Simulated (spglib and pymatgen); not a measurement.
```cif
data_F12Mn4
_chemical_formula_sum 'Mn4 F12'
_space_group_name_H-M_alt 'C2/c'
_space_group_IT_number 15
_space_group_name_Hall '-C 2yc'
_cell_length_a 9.16388
_cell_length_b 5.48980
_cell_length_c 5.46799
_cell_angle_alpha 90.000
_cell_angle_beta 124.015
_cell_angle_gamma 90.000
loop_
_atom_site_label
_atom_site_type_symbol
_atom_site_symmetry_multiplicity
_atom_site_Wyckoff_symbol
_atom_site_fract_x
_atom_site_fract_y
_atom_site_fract_z
_atom_site_occupancy
Mn1 Mn 4 c 0.25000 0.25000 0.00000 1
F1 F 4 e 0.00000 0.67433 0.25000 1
F2 F 8 f 0.21152 0.05088 0.23462 1
```

Q: Decompose the zone-centre vibrations into irreducible representations and say which are IR or Raman active.

A: Point group 2/m, 8 atoms in the primitive cell, 24 modes. Γ = 4Ag + 5Bg + 7Au + 8Bu. Acoustic: Au + 2Bu. IR active: 6Au + 6Bu. Raman active: 4Ag + 5Bg. Silent: none. (Labels as in phonopy's character tables, standard setting.)

The structure is the DFT-relaxed one (GGA, GGA+U or r2SCAN) of Materials Project entry mp-556560. By spglib and pymatgen, symprec 0.01 Å.
